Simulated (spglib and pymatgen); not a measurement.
```cif
data_Au4Cl12Cs4
_chemical_formula_sum 'Cs4 Au4 Cl12'
_space_group_name_H-M_alt 'I4/mmm'
_space_group_IT_number 139
_space_group_name_Hall '-I 4 2'
_cell_length_a 7.46499
_cell_length_b 7.46499
_cell_length_c 10.97920
_cell_angle_alpha 90.000
_cell_angle_beta 90.000
_cell_angle_gamma 90.000
loop_
_atom_site_label
_atom_site_type_symbol
_atom_site_symmetry_multiplicity
_atom_site_Wyckoff_symbol
_atom_site_fract_x
_atom_site_fract_y
_atom_site_fract_z
_atom_site_occupancy
Cs1 Cs 4 d 0.00000 0.50000 0.25000 1
Au1 Au 2 b 0.00000 0.00000 0.50000 1
Au2 Au 2 a 0.00000 0.00000 0.00000 1
Cl1 Cl 4 e 0.00000 0.00000 0.29008 1
Cl2 Cl 8 h 0.22144 0.22144 0.00000 1
```

**Question.** Describe the stacking of atomic layers parallel to (110) and the surface mesh of an ideal cut.

**Answer.** Surface mesh 7.616 Å × 7.616 Å, angle 92.2°, area 57.95 Å². The stacking repeats (up to a lateral shift) every 5.279 Å. Layers (atoms within 0.1 Å grouped), per mesh:

```json
[
 {"layer": "1", "height (Å)": "0.00", "atoms": "Cl", "gap to next (Å)": "0.30"},
 {"layer": "2", "height (Å)": "0.30", "atoms": "Cs2", "gap to next (Å)": "0.30"},
 {"layer": "3", "height (Å)": "0.60", "atoms": "Cl", "gap to next (Å)": "2.34"},
 {"layer": "4", "height (Å)": "2.94", "atoms": "Au2 Cl4", "gap to next (Å)": "2.34"}
]
```

The structure is the DFT-relaxed one (GGA, GGA+U or r2SCAN) of Materials Project entry mp-23484. (spglib and pymatgen; tolerance 0.01 Å.)
